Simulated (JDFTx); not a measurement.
An input for JDFTx (a modified build) (Ni(110), CANDLE, water, 1 M KCl; bohr, hartree) and the course of its log:

```
lattice \
  6.5670817420 0.0000000000 0.0000000000 \
  0.0000000000 4.6436280312 0.0000000000 \
  0.0000000000 0.0000000000 39.4952760047
coords-type Lattice
ion Ni 0.0000000000 0.0000000000 -0.1175742650 0
ion Ni 0.5000000000 0.5000000000 -0.0587871320 0
ion Ni 0.0000000000 0.0000000000 0.0000000000 0
ion Ni 0.5000000000 0.5000000000 0.0587871320 0
ion Ni 0.0000000000 0.0000000000 0.1175742650 0
ion-species pseudo/ni_pbe_v1.4.upf
elec-cutoff 20 100
elec-ex-corr gga-PBE
coulomb-interaction Slab 001
coulomb-truncation-embed 0 0 0
kpoint-folding 8 10 1
elec-smearing Fermi 0.004
elec-n-bands 61
spintype z-spin
elec-initial-magnetization 3.5 no
initial-magnetic-moments Ni 0.7 0.7 0.7 0.7 0.7
elec-initial-charge -0.0853
electronic-scf nIterations 100 energyDiffThreshold 1e-08 mixFraction 0.15
fluid LinearPCM
pcm-variant CANDLE
fluid-solvent H2O
fluid-cation K+ 1
fluid-anion Cl- 1
fluid-minimize nIterations 400 knormThreshold 1e-11
wavefunction read f0.wfns
elec-initial-eigenvals f0.eigenvals
fluid-initial-state f0.fluidState
dump-name f0_q0.$VAR
dump End State Ecomponents EigStats BandEigs Forces ElecDensity IonicPositions Fillings Kpoints Dtot FluidDebug BoundCharge FluidDensity
```

```
[one cycle in 5 is shown, and the last three; fluid-solver lines are left out]
	FillingsUpdate:  mu: -0.231788563  nElectrons: 89.914700  magneticMoment: [ Abs: 4.20959  Tot: +3.76340 ]
SCF: Cycle:  0   F: -855.525243181175938   dF: +5.612e-01   |Residual|: 4.366e-01   |deigs|: 2.313e-03
	FillingsUpdate:  mu: -0.210504316  nElectrons: 89.914700  magneticMoment: [ Abs: 4.12894  Tot: +3.70268 ]
SCF: Cycle:  5   F: -856.084950325121667   dF: -3.393e-03   |Residual|: 2.247e-02   |deigs|: 4.226e-03
	FillingsUpdate:  mu: -0.189573232  nElectrons: 89.914700  magneticMoment: [ Abs: 4.15340  Tot: +3.69647 ]
SCF: Cycle: 10   F: -856.088793484096755   dF: -1.366e-04   |Residual|: 4.115e-03   |deigs|: 2.866e-03
	FillingsUpdate:  mu: -0.176080330  nElectrons: 89.914700  magneticMoment: [ Abs: 4.17471  Tot: +3.71592 ]
SCF: Cycle: 15   F: -856.088927997255382   dF: -2.165e-05   |Residual|: 1.433e-03   |deigs|: 1.914e-03
	FillingsUpdate:  mu: -0.174015629  nElectrons: 89.914700  magneticMoment: [ Abs: 4.17693  Tot: +3.73010 ]
SCF: Cycle: 20   F: -856.088947793776924   dF: -1.926e-06   |Residual|: 8.038e-04   |deigs|: 5.006e-04
	FillingsUpdate:  mu: -0.175479192  nElectrons: 89.914700  magneticMoment: [ Abs: 4.17916  Tot: +3.73032 ]
SCF: Cycle: 25   F: -856.088949848735638   dF: -2.822e-07   |Residual|: 4.688e-04   |deigs|: 4.159e-04
	FillingsUpdate:  mu: -0.174756237  nElectrons: 89.914700  magneticMoment: [ Abs: 4.17892  Tot: +3.73073 ]
SCF: Cycle: 30   F: -856.088951562313014   dF: -2.019e-07   |Residual|: 2.250e-04   |deigs|: 4.579e-04
	FillingsUpdate:  mu: -0.174865155  nElectrons: 89.914700  magneticMoment: [ Abs: 4.17908  Tot: +3.73037 ]
SCF: Cycle: 35   F: -856.088951464614752   dF: +2.006e-07   |Residual|: 2.665e-04   |deigs|: 9.687e-05
	FillingsUpdate:  mu: -0.174830714  nElectrons: 89.914700  magneticMoment: [ Abs: 4.17904  Tot: +3.73046 ]
SCF: Cycle: 40   F: -856.088951685700181   dF: +3.583e-10   |Residual|: 1.030e-04   |deigs|: 9.834e-05
	FillingsUpdate:  mu: -0.174805477  nElectrons: 89.914700  magneticMoment: [ Abs: 4.17902  Tot: +3.73056 ]
SCF: Cycle: 45   F: -856.088951083528173   dF: +3.491e-08   |Residual|: 4.839e-04   |deigs|: 2.435e-05
	FillingsUpdate:  mu: -0.174810621  nElectrons: 89.914700  magneticMoment: [ Abs: 4.17901  Tot: +3.73047 ]
SCF: Cycle: 50   F: -856.088951294029471   dF: +3.568e-07   |Residual|: 3.873e-04   |deigs|: 9.905e-05
	FillingsUpdate:  mu: -0.174788529  nElectrons: 89.914700  magneticMoment: [ Abs: 4.17902  Tot: +3.73058 ]
SCF: Cycle: 55   F: -856.088950945530428   dF: +3.328e-08   |Residual|: 5.060e-04   |deigs|: 2.198e-05
	FillingsUpdate:  mu: -0.174831769  nElectrons: 89.914700  magneticMoment: [ Abs: 4.17910  Tot: +3.73063 ]
SCF: Cycle: 60   F: -856.088951698337723   dF: -4.313e-07   |Residual|: 6.766e-05   |deigs|: 3.561e-04
	FillingsUpdate:  mu: -0.174825801  nElectrons: 89.914700  magneticMoment: [ Abs: 4.17906  Tot: +3.73061 ]
SCF: Cycle: 65   F: -856.088951479910065   dF: +1.242e-07   |Residual|: 2.774e-04   |deigs|: 6.204e-05
	FillingsUpdate:  mu: -0.174816933  nElectrons: 89.914700  magneticMoment: [ Abs: 4.17905  Tot: +3.73062 ]
SCF: Cycle: 70   F: -856.088951407359559   dF: +5.868e-08   |Residual|: 3.231e-04   |deigs|: 2.522e-05
	FillingsUpdate:  mu: -0.174805159  nElectrons: 89.914700  magneticMoment: [ Abs: 4.17905  Tot: +3.73064 ]
SCF: Cycle: 75   F: -856.088951580230059   dF: +1.037e-07   |Residual|: 1.798e-04   |deigs|: 8.009e-05
	FillingsUpdate:  mu: -0.174854857  nElectrons: 89.914700  magneticMoment: [ Abs: 4.17909  Tot: +3.73068 ]
SCF: Cycle: 80   F: -856.088951700620555   dF: -4.316e-09   |Residual|: 4.399e-05   |deigs|: 5.213e-05
	FillingsUpdate:  mu: -0.174848102  nElectrons: 89.914700  magneticMoment: [ Abs: 4.17910  Tot: +3.73068 ]
SCF: Cycle: 85   F: -856.088951693556510   dF: -7.528e-08   |Residual|: 8.626e-05   |deigs|: 2.598e-05
	FillingsUpdate:  mu: -0.174842111  nElectrons: 89.914700  magneticMoment: [ Abs: 4.17912  Tot: +3.73071 ]
SCF: Cycle: 90   F: -856.088951686426412   dF: -4.630e-08   |Residual|: 9.693e-05   |deigs|: 2.193e-05
	FillingsUpdate:  mu: -0.174804598  nElectrons: 89.914700  magneticMoment: [ Abs: 4.17911  Tot: +3.73071 ]
SCF: Cycle: 95   F: -856.088951374975181   dF: +2.792e-07   |Residual|: 3.555e-04   |deigs|: 4.958e-05
	FillingsUpdate:  mu: -0.174839909  nElectrons: 89.914700  magneticMoment: [ Abs: 4.17912  Tot: +3.73072 ]
SCF: Cycle: 97   F: -856.088951672629037   dF: -5.193e-09   |Residual|: 1.276e-04   |deigs|: 1.778e-05
	FillingsUpdate:  mu: -0.174849824  nElectrons: 89.914700  magneticMoment: [ Abs: 4.17912  Tot: +3.73072 ]
SCF: Cycle: 98   F: -856.088951671400537   dF: +1.228e-09   |Residual|: 1.377e-04   |deigs|: 1.245e-05
	FillingsUpdate:  mu: -0.174808780  nElectrons: 89.914700  magneticMoment: [ Abs: 4.17912  Tot: +3.73072 ]
SCF: Cycle: 99   F: -856.088951339467371   dF: +3.319e-07   |Residual|: 3.766e-04   |deigs|: 4.054e-05
SCF: None of the convergence criteria satisfied after 100 iterations.
IonicMinimize: Iter:   0  F: -856.088951339467371  |grad|_K:  0.000e+00
IonicMinimize: Converged (|grad|_K<1.000000e-04).
```

This run gave no converged result. The loop ran out of cycles short of its threshold. It has stalled and not diverged: the last ten energies span 3e-07 Ha, so the total is near its end, but levels, forces and charges aren't shown converged.
